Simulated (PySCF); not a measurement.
C₃H₃BO₃, SMILES C1(C(B(O1)O)=O)=C.

Geometry: PBE0-D3(BJ)/def2-SVP. The structure was generated by enumeration, and PubChem lists no compound with its InChIKey, so it may never have been made. One conformer was computed; it need not be the lowest.

Two levels are set side by side: TDA-PBE/def2-SVPD (PySCF) and TDA-ωB97X/def2-SVPD (PySCF). Vertical, same geometry. The lowest singlet is HOMO→LUMO 100 % with PBE and HOMO→LUMO 96 % with the other functional; states are paired by order. Differences are taken from unrounded values.

| quantity | TDA-ωB97X | TDA-PBE | TDA-PBE minus TDA-ωB97X |
|---|---|---|---|
| lowest singlet excitation (eV) | 3.12 | 2.72 | -0.41 |
| lowest triplet excitation (TDA) (eV) | 2.48 | 2.08 | -0.40 |
| first bright state (f over 0.05) (eV) | 5.12 | 6.93 | 1.81 |
| its oscillator strength | 0.08 | 0.15 | 0.07 |

A lower first singlet is the usual sign of a functional without exact exchange. Differences between two approximate levels are no errors against the true value.

Rough cost on one machine, each run with all the roots and properties that it gave: TDA-ωB97X against TDA-PBE about 3 times.
